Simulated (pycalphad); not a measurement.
All values are pycalphad results on the COST 507 light-alloy database (1999) (1 atm), not direct measurements. These are 1990s assessments: newer ones move some temperatures and phases. Kinetics are ignored, which matters at the lower temperatures.

## Ni-0.56Cu (at.%): equilibrium cooling sequence

| T (K) | phases above | phases below |
|---|---|---|
| 1726.6 | LIQUID | FCC_A1 + LIQUID |
| 1726.1 | FCC_A1 + LIQUID | FCC_A1 |

Changes were sought between steps of 50 K, so a narrower field can be missed.

FCC_A1 is fcc.
